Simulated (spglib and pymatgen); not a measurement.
**KTe$_{2}$F$_{9}$: a form to analyse**

Space group P-1 (No. 2); a = 4.6812 Å, b = 9.2467 Å, c = 9.3395 Å, α = 108.82°, β = 95.35°, γ = 96.14°

```tsv
atom	site	symmetry	x	y	z
K	2i	1	0.3831	0.2389	0.4575
Te	2i	1	0.3557	0.0900	0.8231
Te	2i	1	0.1214	0.5375	0.8080
F	2i	1	0.3023	0.7640	0.0393
F	2i	1	0.4352	0.0754	0.1534
F	2i	1	0.2268	0.4515	0.0850
F	2i	1	0.1393	0.6004	0.3571
F	2i	1	0.0122	0.2954	0.2368
F	2i	1	0.6263	0.0890	0.6848
F	2i	1	0.6465	0.4594	0.3570
F	2i	1	0.8557	0.0636	0.3640
F	2i	1	0.2563	0.2608	0.7454
```

Task: With the formal charges K +1, Te +4, F -1, give the electrostatic site potentials and the Ewald energy per formula unit.

Result: Ewald energy -199.47 eV per KTe2F9 (-19246 kJ/mol). Potentials: K (2i) -14.83 V, Te (2i at 0.356, 0.090, 0.823) -34.18 V, Te (2i at 0.121, 0.537, 0.808) -34.58 V, F (2i at 0.302, 0.764, 0.039) 16.77 V, F (2i at 0.435, 0.075, 0.153) 13.81 V, F (2i at 0.227, 0.452, 0.085) 16.23 V, F (2i at 0.139, 0.600, 0.357) 9.53 V, F (2i at 0.012, 0.295, 0.237) 11.55 V, F (2i at 0.626, 0.089, 0.685) 10.08 V, F (2i at 0.647, 0.459, 0.357) 8.88 V, F (2i at 0.856, 0.064, 0.364) 9.06 V, F (2i at 0.256, 0.261, 0.745) 13.18 V (zero of potential: the cell average). This is the point-charge term alone, without repulsion, polarisation or covalency.

Coordinates from mp-29144 of the Materials Project (computed, not measured). (spglib and pymatgen; tolerance 0.01 Å.)
